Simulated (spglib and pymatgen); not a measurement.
This cell was written in a non-standard basis with a shifted origin.

```
CELL_PARAMETERS angstrom
      3.79652     3.79652     7.59304
     -3.79652    -7.59304    -3.79652
      7.59304     7.59304     7.59304
ATOMIC_POSITIONS crystal
  Ce 0.56748 0.45016 0.06087
  Rh 0.06808 0.45016 0.93542
  Rh 0.06688 0.95076 0.93662
  Rh 0.56748 0.94956 0.93542
  Rh 0.56748 0.45016 0.43602
  Y  0.56748 0.45016 0.81087
```

Determine the space group and list the independent atoms.

Cubic, point group -43m, Pearson symbol cF24; the primitive cell holds 6 atoms. Sites, in one of the equivalent choices of origin:

Space group F-43m (No. 216); a = b = c = 7.5930 Å, α = β = γ = 90.00°

```
atom  site  symmetry       x       y       z
----  ----  --------  ------  ------  ------
Ce      4d      -43m  0.7500  0.7500  0.7500
Y       4a      -43m  0.0000  0.0000  0.0000
Rh     16e       .3m  0.1251  0.3749  0.1251
```

Structure: Materials Project mp-1226466, relaxed with DFT. By spglib and pymatgen, symprec 0.01 Å.
